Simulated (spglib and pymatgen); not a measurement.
Space group Pm (No. 6); a = 5.706 Å, b = 9.427 Å, c = 9.914 Å, α = γ = 90.00°, β = 90.39°

```
atom  site  symmetry       x       y       z
----  ----  --------  ------  ------  ------
Ba      2c         1  0.0078  0.2373  0.9991
Ba      1b         m  0.4913  0.5000  0.1659
Ba      2c         1  0.5073  0.2802  0.5045
Ba      1a         m  0.9958  0.0000  0.3345
Ba      1b         m  0.0068  0.5000  0.6659
Ba      1a         m  0.5078  0.0000  0.8351
Mn      2c         1  0.5034  0.1461  0.1662
Mn      2c         1  0.0021  0.3627  0.3325
Mn      2c         1  0.9831  0.1434  0.6645
Mn      2c         1  0.4847  0.3581  0.8305
O       2c         1  0.7517  0.2494  0.2564
O       1a         m  0.7209  0.0000  0.1166
O       2c         1  0.5079  0.2572  0.9955
O       1a         m  0.2868  0.0000  0.1145
O       2c         1  0.2527  0.2484  0.2566
O       2c         1  0.2427  0.2380  0.7371
O       1b         m  0.2212  0.5000  0.4041
O       1b         m  0.9966  0.5000  0.1866
O       2c         1  0.0067  0.2500  0.4935
O       1a         m  0.0157  0.0000  0.8028
O       1b         m  0.7870  0.5000  0.4062
O       1a         m  0.7714  0.0000  0.5820
O       2c         1  0.7454  0.2621  0.7597
O       1b         m  0.5109  0.5000  0.6890
O       1b         m  0.2767  0.5000  0.9094
```

Q: Expand the sites to the full conventional cell.

A: 37 atoms, in fractional coordinates:

```csv
atom,x,y,z
Ba,0.0078,0.2373,0.9991
Ba,0.0078,0.7627,0.9991
Ba,0.4913,0.5000,0.1659
Ba,0.5073,0.2802,0.5045
Ba,0.5073,0.7198,0.5045
Ba,0.9958,0.0000,0.3345
Ba,0.0068,0.5000,0.6659
Ba,0.5078,0.0000,0.8351
Mn,0.5034,0.1461,0.1662
Mn,0.5034,0.8539,0.1662
Mn,0.0021,0.3627,0.3325
Mn,0.0021,0.6373,0.3325
Mn,0.9831,0.1434,0.6645
Mn,0.9831,0.8566,0.6645
Mn,0.4847,0.3581,0.8305
Mn,0.4847,0.6419,0.8305
O,0.7517,0.2494,0.2564
O,0.7517,0.7506,0.2564
O,0.7209,0.0000,0.1166
O,0.5079,0.2572,0.9955
O,0.5079,0.7428,0.9955
O,0.2868,0.0000,0.1145
O,0.2527,0.2484,0.2566
O,0.2527,0.7516,0.2566
O,0.2427,0.2380,0.7371
O,0.2427,0.7620,0.7371
O,0.2212,0.5000,0.4041
O,0.9966,0.5000,0.1866
O,0.0067,0.2500,0.4935
O,0.0067,0.7500,0.4935
O,0.0157,0.0000,0.8028
O,0.7870,0.5000,0.4062
O,0.7714,0.0000,0.5820
O,0.7454,0.2621,0.7597
O,0.7454,0.7379,0.7597
O,0.5109,0.5000,0.6890
O,0.2767,0.5000,0.9094
```

Coordinates from mp-694888 of the Materials Project (computed, not measured). Analysis: spglib and pymatgen, 0.01 Å.
